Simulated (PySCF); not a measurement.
Vertical excitations of a molecule C₂H₉NOSi₂ from TDA-PBE0/def2-SVPD (PySCF), as energy in eV (oscillator strength): 6.04 (0.023), 6.38 (0.031), 6.70 (0.033), 6.86 (0.013), 6.96 (0.012), 7.04 (0.018). Lowest triplet (TDA): 5.35 eV. The structure is a stationary point at PBE0-D3(BJ)/def2-SVP. One conformer was computed; it need not be the lowest.

**Question.** Which structure fits?
A. NC[Si@H]1CO[SiH2]1
B. N[Si@H]1OCC[SiH2]1
C. [SiH3]O[SiH]1CNC1
D. CO[SiH2]/N=C/[SiH3]

**Answer.** B, N[Si@H]1OCC[SiH2]1
